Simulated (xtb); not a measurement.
C2H3O2, charge +2, doublet, geometry from GFN2-xTB of the parent state (a state made from the parent by changing its charge; the spin is typed, not shown lowest); GFN2-xTB (xtb).

xtb was given this input:
```
$ xtb mol.xyz --gfn 2 --chrg 2 --uhf 1 --json

# file mol.xyz
7

C     -0.04396386     0.69544035     0.00935354
C     -0.06464198    -0.82995851    -0.02787455
O      0.95492356     1.40616129     0.09362745
H     -1.02152515     1.20407087    -0.04387263
O     -1.09460501    -1.41727701    -0.09392788
H      0.92972043    -1.30803517     0.01232143
H      1.86089146     0.99999905     0.14508080
```

It wrote (shortened):

```
   ID    Z sym.   atoms
    1    6 C      1, 2
    2    8 O      3, 5
    3    1 H      4, 6, 7

           -------------------------------------------------
          |                Calculation Setup                |
           -------------------------------------------------

           -------------------------------------------------
          |                 G F N 2 - x T B                 |
           -------------------------------------------------

          ...................................................
          :                      SETUP                      :
          :.................................................:
          :  # basis functions                  19          :
          :  # atomic orbitals                  19          :
          :  # shells                           11          :
          :  # electrons                        21          :
          :  max. iterations                   250          :
          :  Hamiltonian                  GFN2-xTB          :
          :  restarted?                      false          :
          :  GBSA solvation                  false          :
          :  PC potential                    false          :
          :  electronic temp.          300.0000000     K    :
          :  accuracy                    1.0000000          :
          :  -> integral cutoff          0.2500000E+02      :
          :  -> integral neglect         0.1000000E-07      :
          :  -> SCF convergence          0.1000000E-05 Eh   :
          :  -> wf. convergence          0.1000000E-03 e    :
          :  Broyden damping             0.4000000          :
          :  net charge                          2          :
          :  unpaired electrons                  1          :
          ...................................................

 iter      E             dE          RMSdq      gap      omega  full diag
   1    -12.6615663 -0.126616E+02  0.609E+00    1.68       0.0  T
   2    -12.6797750 -0.182087E-01  0.444E+00    1.64       1.0  T
   3    -12.6773694  0.240562E-02  0.198E+00    1.43       1.0  T
   4    -12.6880817 -0.107123E-01  0.413E-01    1.61       1.0  T
   5    -12.6889740 -0.892222E-03  0.870E-02    1.55       1.0  T
   6    -12.6889848 -0.108313E-04  0.496E-02    1.54       1.0  T
   7    -12.6889877 -0.288492E-05  0.132E-02    1.54       2.9  T
   8    -12.6889880 -0.347960E-06  0.665E-03    1.54       5.7  T
   9    -12.6889882 -0.165684E-06  0.955E-04    1.54      39.6  T
  10    -12.6889882 -0.193682E-08  0.324E-04    1.54     116.6  T

   *** convergence criteria satisfied after 10 iterations ***

         :::::::::::::::::::::::::::::::::::::::::::::::::::::
         ::                     SUMMARY                     ::
         :::::::::::::::::::::::::::::::::::::::::::::::::::::
         :: total energy             -12.558193417789 Eh    ::
         :: gradient norm              0.132385822479 Eh/a0 ::
         :: HOMO-LUMO gap              1.541913390113 eV    ::
         ::.................................................::
         :: SCC energy               -12.688987952704 Eh    ::
         :: -> isotropic ES            0.515687417980 Eh    ::
         :: -> anisotropic ES         -0.028316555080 Eh    ::
         :: -> anisotropic XC          0.005427360279 Eh    ::
         :: -> dispersion             -0.001596642758 Eh    ::
         :: repulsion energy           0.130794534915 Eh    ::
         :: add. restraining           0.000000000000 Eh    ::
         :: total charge               2.000000000000 e     ::
         :::::::::::::::::::::::::::::::::::::::::::::::::::::

           -------------------------------------------------
          |                Property Printout                |
           -------------------------------------------------

    * Orbital Energies and Occupations

         #    Occupation            Energy/Eh            Energy/eV
      -------------------------------------------------------------
         1        2.0000           -1.3089399             -35.6181
         2        2.0000           -1.2838954             -34.9366
         3        2.0000           -1.2090198             -32.8991
         4        2.0000           -1.1967661             -32.5657
         5        2.0000           -1.1358430             -30.9079
         6        2.0000           -1.1328443             -30.8263
         7        2.0000           -1.1127790             -30.2803
         8        2.0000           -1.0905268             -29.6747
         9        2.0000           -1.0551745             -28.7128
        10        2.0000           -1.0278895             -27.9703
        11        1.0000           -0.9452727             -25.7222 (HOMO)
        12                         -0.8886085             -24.1803 (LUMO)
        13                         -0.7651418             -20.8206
        14                         -0.4755582             -12.9406
        15                         -0.4440971             -12.0845
        16                         -0.3174155              -8.6373
        17                         -0.2871058              -7.8125
        18                         -0.0433420              -1.1794
        19                          0.1473258               4.0089
      -------------------------------------------------------------
                  HL-Gap            0.0566643 Eh            1.5419 eV
             Fermi-level           -0.9517609 Eh          -25.8987 eV

     #   Z          covCN         q      C6AA      α(0)
     1   6 C        2.754     0.244    22.916     7.839
     2   6 C        2.753     0.232    23.134     7.876
     3   8 O        1.656     0.102    13.247     4.913
     4   1 H        0.923     0.346     0.586     1.198
     5   8 O        0.857     0.236    12.303     4.703
     6   1 H        0.923     0.353     0.572     1.182
     7   1 H        0.800     0.487     0.353     0.933

 Mol. C6AA /au·bohr⁶  :        353.069730
 Mol. C8AA /au·bohr⁸  :       8236.204689
 Mol. α(0) /au        :         28.644375

Wiberg/Mayer (AO) data.
largest (>0.10) Wiberg bond orders for each atom

 ---------------------------------------------------------------------------
     #   Z sym  total        # sym  WBO       # sym  WBO       # sym  WBO
 ---------------------------------------------------------------------------
     1   6 C    3.745 --     3 O    1.920     2 C    0.875     4 H    0.809
                             5 O    0.106
     2   6 C    3.873 --     5 O    2.233     1 C    0.875     6 H    0.719
     3   8 O    2.799 --     1 C    1.920     7 H    0.719     5 O    0.103
     4   1 H    0.878 --     1 C    0.809
     5   8 O    2.561 --     2 C    2.233     1 C    0.106     3 O    0.103
     6   1 H    0.851 --     2 C    0.719
     7   1 H    0.762 --     3 O    0.719
 ---------------------------------------------------------------------------

Topologies differ in total number of bonds
Writing topology from bond orders to xtbtopo.mol

molecular dipole:
                 x           y           z       tot (Debye)
 q only:        1.313       0.433       0.081
   full:        1.592       0.311       0.095       4.131
molecular quadrupole (traceless):
                xx          xy          yy          xz          yz          zz
 q only:        5.181       2.997       4.191       0.990       0.528      -9.372
  q+dip:        6.819       1.235       3.000       1.080       0.412      -9.819
   full:        5.208       1.172       2.501       0.857       0.349      -7.709

           -------------------------------------------------
          | TOTAL ENERGY              -12.558193417789 Eh   |
          | GRADIENT NORM               0.132385822479 Eh/α |
          | HOMO-LUMO GAP               1.541913390113 eV   |
           -------------------------------------------------

normal termination of xtb
```
